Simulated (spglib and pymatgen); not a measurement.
Simulated powder pattern, Cu Kα, λ = 1.54184 Å (kinematic, ideal powder, no thermal factors, no anomalous dispersion; the 14 strongest lines at most, above 1 %, up to 2θ = 90°):

```
2θ (°)  I/Imax (%)
------  ----------
36.04           16
37.77           16
37.79           77
37.86           78
38.03           77
39.07           16
40.14          100
40.30           50
61.87           17
71.32           18
71.35           19
71.46           16
71.47           16
71.66           16
```

Question: Pick the candidate that matches the pattern.
(A) Tb2Ge5Ir3, Ibam (No. 72), a = 10.2941 Å, b = 11.7998 Å, c = 6.0588 Å, α = β = γ = 90.00°
(B) Tb2(GePt3)3, C2/c (No. 15), a = 13.4275 Å, b = 7.7910 Å, c = 10.0787 Å, α = γ = 90.00°, β = 116.77°
(C) Tb2In16Pt7, Cmmm (No. 65), a = 12.3603 Å, b = 20.2719 Å, c = 4.4661 Å, α = β = γ = 90.00°
(D) Tb7PtI12, R-3, hexagonal axes (No. 148), a = b = 15.6849 Å, c = 10.6673 Å, α = β = 90.00°, γ = 120.00°

Answer: B, Tb2(GePt3)3, C2/c (No. 15), a = 13.4275 Å, b = 7.7910 Å, c = 10.0787 Å, α = γ = 90.00°, β = 116.77°

Other candidates: Tb7PtI12, DFT-relaxed, Materials Project mp-1205326; Tb2Ge5Ir3, DFT-relaxed, Materials Project mp-1188238; Tb2In16Pt7, DFT-relaxed, Materials Project mp-570630.

Coordinates from mp-568456 of the Materials Project (computed, not measured). (spglib and pymatgen; tolerance 0.01 Å.)
